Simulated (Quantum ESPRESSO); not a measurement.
## Quadrupole interaction in BaGaBO3F2

```yaml
crystal:
  lattice:
    - [4.94782, 0.00000, 0.00000]
    - [-2.47391, 4.28494, 0.00000]
    - [0.00000, 0.00000, 9.86622]
  atoms:
    - { symbol: Ba, position: [0.00000, 0.00000, 0.00000] }
    - { symbol: Ba, position: [0.00000, 0.00000, 0.50000] }
    - { symbol: Ga, position: [0.33333, 0.66667, 0.25000] }
    - { symbol: Ga, position: [0.66667, 0.33333, 0.75000] }
    - { symbol: B, position: [0.66667, 0.33333, 0.25000] }
    - { symbol: B, position: [0.33333, 0.66667, 0.75000] }
    - { symbol: O, position: [0.93448, 0.62334, 0.25000] }
    - { symbol: O, position: [0.06552, 0.37666, 0.75000] }
    - { symbol: O, position: [0.31114, 0.93448, 0.75000] }
    - { symbol: O, position: [0.68886, 0.06552, 0.25000] }
    - { symbol: O, position: [0.37666, 0.31114, 0.25000] }
    - { symbol: O, position: [0.62334, 0.68886, 0.75000] }
    - { symbol: F, position: [0.33333, 0.66667, 0.45225] }
    - { symbol: F, position: [0.66667, 0.33333, 0.54775] }
    - { symbol: F, position: [0.66667, 0.33333, 0.95225] }
    - { symbol: F, position: [0.33333, 0.66667, 0.04775] }
```
Geometry: a computed entry of the Materials Project; it was not checked against measured cells. It is BaGaBO3F2 in P6₃/m; whether this form has been observed was not checked. Stability against distortions was not tested.

Convention: |Vzz| is the largest principal value, η_Q = (Vxx − Vyy)/Vzz, |C_Q| = |eQVzz/h|. Cores are frozen. Against all-electron runs on small test molecules, this scheme's |Vzz| missed by −8 % on Ga, +19 % on B, −2 to +6 % on O, −6 to +4 % (−29 % in KF) on F.

Quadrupole moments taken as inputs (sizes, barn, from the tables of PySCF and pymatgen): ¹³⁷Ba 0.245, ⁶⁹Ga 0.171, ¹¹B 0.0406, ¹⁷O 0.0256.

Q: What do the calculations give at each independent site (field gradients by a PBE PAW density (pw.x of a modified build of Quantum ESPRESSO, JTH datasets) with the all-electron reconstruction of Petrilli and co-workers, 22.5 Ha, k-mesh 5×5×3 through Γ)?

A: 
```
site                           site symmetry  Vzz (a.u.)   η_Q        ∣C_Q∣ (MHz)
-----------------------------  -------------  ----------  ----  -----------------
Ba (atoms 1, 2)                           -3  under 0.02     –  under 1.2 (¹³⁷Ba)
Ga (atoms 3, 4)                           -6       0.609  0.00        24.5 (⁶⁹Ga)
B (atoms 5, 6)                            -6       0.315  0.00         3.00 (¹¹B)
O (atoms 7, 8, 9, 10, 11, 12)              m       0.753  0.06         4.53 (¹⁷O)
F (atoms 13, 14, 15, 16)                   3       0.659  0.00                  –
```
